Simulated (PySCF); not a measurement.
Gas-phase reaction: SbF₅ + 5 H = Sb + 5 HF

Computed with PySCF and rigid-rotor harmonic-oscillator thermochemistry at 1 bar. † marks an energy on the PBE0/def2-TZVP geometry and frequencies; other levels use their own. Open shells (unrestricted): H (multiplicity 2), Sb (multiplicity 4); the rest are closed-shell singlets. Sb: scalar-relativistic def2 core potential, no spin-orbit coupling.

PBE/def2-SVP gives ΔH°(298 K) = -801 kJ.

Problem. What do LDA/def2-TZVP†, HF/def2-TZVP†, PBE/def2-TZVP† give?

Solution. LDA/def2-TZVP†: -841 kJ; HF/def2-TZVP†: -805 kJ; PBE/def2-TZVP†: -823 kJ. For scale, ΔH°(298 K) is -801 kJ at this level, -874 kJ at ωB97M-V/def2-TZVP†, and runs from -976 to -801 kJ over the 17 levels computed († marks an energy on the PBE0/def2-TZVP geometry).
